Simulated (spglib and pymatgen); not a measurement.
Space group I4₁md (No. 109); a = b = 4.237 Å, c = 14.479 Å, α = β = γ = 90.00°

```
atom  site  symmetry       x       y       z
----  ----  --------  ------  ------  ------
Pr      4a      2mm.  0.0000  0.0000  0.2488
Si      4a      2mm.  0.0000  0.0000  0.6685
Pt      4a      2mm.  0.0000  0.0000  0.8367
```

In the conventional cell, repeated periodically, the Pt atom at (0.0000, 0.0000, 0.8367) of the first cell is removed; no atom relaxes.

Problem. Which space group has the crystal after this change?

Solution. Orthorhombic, point group mm2 (order 4, from 8), Pearson symbol oP11. Geometry alone; nothing is said of energy. Sites in one of the equivalent settings:

Space group Pmm2 (No. 25); a = 4.2375 Å, b = 4.2375 Å, c = 14.4785 Å, α = 90.00°, β = 90.00°, γ = 90.00°

```tsv
atom	site	symmetry	x	y	z
Pr	1c	mm2	0.5000	0.0000	0.9988
Pr	1a	mm2	0.0000	0.0000	0.2488
Si	1b	mm2	0.0000	0.5000	0.9185
Si	1d	mm2	0.5000	0.5000	0.1685
Pt	1b	mm2	0.0000	0.5000	0.0867
Pr	1b	mm2	0.0000	0.5000	0.4988
Pr	1d	mm2	0.5000	0.5000	0.7488
Si	1c	mm2	0.5000	0.0000	0.4185
Si	1a	mm2	0.0000	0.0000	0.6685
Pt	1c	mm2	0.5000	0.0000	0.5867
Pt	1d	mm2	0.5000	0.5000	0.3367
```

The structure is the DFT-relaxed one (GGA, GGA+U or r2SCAN) of Materials Project entry mp-1080386. (spglib and pymatgen; tolerance 0.01 Å.)
